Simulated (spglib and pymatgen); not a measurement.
## IrRh structure problem

This cell was written in a non-standard basis with a shifted origin.

```cif
data_Ir2Rh2
_chemical_formula_sum 'Ir2 Rh2'
_space_group_name_H-M_alt 'P 1'
_space_group_IT_number 1
_cell_length_a 8.97332
_cell_length_b 4.68664
_cell_length_c 2.70885
_cell_angle_alpha 90.000
_cell_angle_beta 90.000
_cell_angle_gamma 29.531
loop_
_space_group_symop_operation_xyz
  'x, y, z'
loop_
_atom_site_label
_atom_site_type_symbol
_atom_site_fract_x
_atom_site_fract_y
_atom_site_fract_z
_atom_site_occupancy
Ir1 Ir 0.00059 0.38475 0.78350 1
Ir2 Ir 0.50059 0.38475 0.28350 1
Rh1 Rh 0.00059 0.88475 0.28350 1
Rh2 Rh 0.50059 0.88475 0.78350 1
```

What is the symmetry of this crystal? Give space group, standard cell and sites.

Trigonal, point group -3m, Pearson symbol hR2; the primitive cell holds 2 atoms. Sites, in one of the equivalent choices of origin:

Space group R-3m, hexagonal axes (No. 166); a = b = 2.709 Å, c = 13.254 Å, α = β = 90.00°, γ = 120.00°

| atom | site | symmetry | x | y | z |
|---|---|---|---|---|---|
| Ir | 3a | -3m | 0.0000 | 0.0000 | 0.0000 |
| Rh | 3b | -3m | 0.0000 | 0.0000 | 0.5000 |

Coordinates from mp-1223919 of the Materials Project (computed, not measured). (spglib and pymatgen; tolerance 0.01 Å.)
